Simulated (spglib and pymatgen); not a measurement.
Cs₂LiPrI₆ in Fm-3m

Space group Fm-3m (No. 225); a = b = c = 12.287 Å, α = β = γ = 90.00°

```tsv
atom	site	symmetry	x	y	z
Cs	8c	-43m	0.2500	0.2500	0.2500
Li	4b	m-3m	0.5000	0.5000	0.5000
Pr	4a	m-3m	0.0000	0.0000	0.0000
I	24e	4m.m	0.0000	0.0000	0.2550
```

Question: Do the factor-group analysis of the Γ-point phonons.

Answer: Point group m-3m, 10 atoms in the primitive cell, 30 modes. Γ = A1g + Eg + T1g + 2T2g + 5T1u + T2u. Acoustic: T1u. IR active: 4T1u. Raman active: A1g + Eg + 2T2g. Silent: T1g + T2u. (Labels as in phonopy's character tables, standard setting.)

Coordinates from mp-1113008 of the Materials Project (computed, not measured). Analysis: spglib and pymatgen, 0.01 Å.
